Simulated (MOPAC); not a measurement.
Job for MOPAC: AM1 on SiF-, 2S+1 = 3, a spin state set in the input, which need not be the lowest, a point of a bond scan (R = 1.862 Å). Charge -1.

```
AM1 1SCF PRECISE CHARGE=-1 UHF MS=1 THREADS=1
FSi

F      0.00000000 1     0.00000000 1     0.00000000 1
Si     0.00000000 1     0.00000000 1     1.86244500 1
```

Program output:

```
*******************************************************************************
 **                                                                           **
 **                              MOPAC v23.2.5                                **
 **                                                                           **
 *******************************************************************************
 ** MOPAC's Digital Object Identifier: https://doi.org/10.5281/zenodo.6511958 **
 **                                                                           **
 ** Please cite the open-source release paper for use of this MOPAC version:  **
 ** J. E. Moussa and J. J. P. Stewart (2026)                                  **
 ** MOPAC: An open-source semiempirical molecular orbital program             **
 ** J. Open Source Softw., 11(119), 8025, https://doi.org/10.21105/joss.08025 **
 *******************************************************************************

                              AM1 CALCULATION RESULTS

 *******************************************************************************
 *  AM1        - The AM1 Hamiltonian to be used
 *  UHF        - UNRESTRICTED HARTREE-FOCK CALCULATION
 *
 *
 *
 *                 CHARGE ON SYSTEM = -1
 *
 *
 *
 *  MS=        - IN MECI, MAGNETIC COMPONENT OF SPIN =  1.0
 *  PRECISE    - TIGHTER CRITERIA TO BE USED
 *  1SCF       - DO 1 SCF AND THEN STOP
 *  THREADS=1  - MULTI-THREADING NOT USED
 *  T=         - A TIME OF 172800.0 SECONDS REQUESTED
 *  DUMP=N     - RESTART FILE WRITTEN EVERY 7200.0 SECONDS REQUESTED
 *******************************************************************************
AM1 1SCF PRECISE CHARGE=-1 UHF MS=1 THREADS=1
 FSi

   ATOM   CHEMICAL          X               Y               Z
  NUMBER   SYMBOL      (ANGSTROMS)     (ANGSTROMS)     (ANGSTROMS)

     1       F          0.00000000  *   0.00000000  *   0.00000000  *
     2      Si          0.00000000  *   0.00000000  *   1.86244500  *



          CARTESIAN COORDINATES

    NO.       ATOM           X           Y           Z

     1         F          0.0000      0.0000      0.0000
     2        Si          0.0000      0.0000      1.8624

  F: (AM1): M.J.S. DEWAR AND E. G. ZOEBISCH, THEOCHEM, 180, 1 (1988).
 Si: (AM1): M.J.S.DEWAR, C. JIE, ORGANOMETALLICS, 6, 1486-1490 (1987).

           Empirical Formula: F Si  =     2 atoms



      MOLECULAR POINT GROUP   :   C*v


          UHF CALCULATION, NO. OF ALPHA ELECTRONS =    7
                           NO. OF BETA  ELECTRONS =    5

 -------------------------------------------------------------------------------
 AM1 1SCF PRECISE CHARGE=-1 UHF MS=1 THREADS=1
 FSi



     1SCF WAS SPECIFIED, SO BFGS WAS NOT USED
     SCF FIELD WAS ACHIEVED


                              AM1 CALCULATION
                                                       MOPAC v23.2.5 Linux




          FINAL HEAT OF FORMATION =        -30.93623 KCAL/MOL =    -129.43718 KJ/MOL


          COSMO AREA              =         84.12 SQUARE ANGSTROMS
          COSMO VOLUME            =         70.56 CUBIC ANGSTROMS

          IONIZATION POTENTIAL    =          0.721336 EV
          ALPHA SOMO LUMO (EV)    =         -1.604  7.827
          BETA  SOMO LUMO (EV)    =         -0.721  6.130
          NO. OF ALPHA ELECTRONS  =          7
          NO. OF BETA  ELECTRONS  =          5
          MOLECULAR WEIGHT        =         47.0839         POINT GROUP:  C*v

          MOLECULAR DIMENSIONS (Angstroms)

            Atom       Atom       Distance
           Si     2    F     1     1.86245
           Si     2    F     1     0.00000
            F     1   Si     2     0.00000


          SCF CALCULATIONS        =          1





   ATOM   CHEMICAL          X               Y               Z
  NUMBER   SYMBOL      (ANGSTROMS)     (ANGSTROMS)     (ANGSTROMS)

     1       F          0.00000000  *   0.00000000  *   0.00000000  *
     2      Si          0.00000000  *   0.00000000  *   1.86244500  *

                             CARTESIAN COORDINATES

   1    F        0.000000000     0.000000000     0.000000000
   2   Si        0.000000000     0.000000000     1.862445000


           Empirical Formula: F Si  =     2 atoms



      MOLECULAR POINT GROUP   :   C*v


          ALPHA EIGENVALUES
 -38.98676  -8.66617  -7.75021  -7.75021  -2.64682  -1.60417  -1.60417   7.82740


           BETA EIGENVALUES
 -38.76374  -8.37979  -7.23791  -7.23791  -0.72134   6.13045   6.13045   9.12682


              NET ATOMIC CHARGES AND DIPOLE CONTRIBUTIONS

  ATOM NO.   TYPE          CHARGE      No. of ELECS.   s-Pop       p-Pop
    1          F          -0.492622        7.4926     1.92861     5.56401
    2         Si          -0.507378        4.5074     1.64200     2.86537
 DIPOLE           X         Y         Z       TOTAL
 POINT-CHG.     0.000     0.000     0.797     0.797
 HYBRID         0.000     0.000    -3.384     3.384
 SUM            0.000     0.000    -2.587     2.587


          ATOMIC ORBITAL ELECTRON POPULATIONS

     Atom    s        px        py        pz
    1  F   1.92861   1.95825   1.95825   1.64752
    2 Si   1.64200   1.04175   1.04175   0.78187


                    (SZ)    =    1.000000
                    (S**2)  =    2.053659


          ATOMIC ORBITAL SPIN POPULATIONS

    Atom   Total    s     px     py     pz
         Atomic
    1  F  0.0489 -0.002  0.042  0.042 -0.033
    2 Si  1.9511  0.174  0.958  0.958 -0.139

 **********************
 *                    *
 * JOB ENDED NORMALLY *
 *                    *
 **********************




 == MOPAC DONE ==
```

The run finished.

Cost: about 0.020 core-seconds (a rough figure).
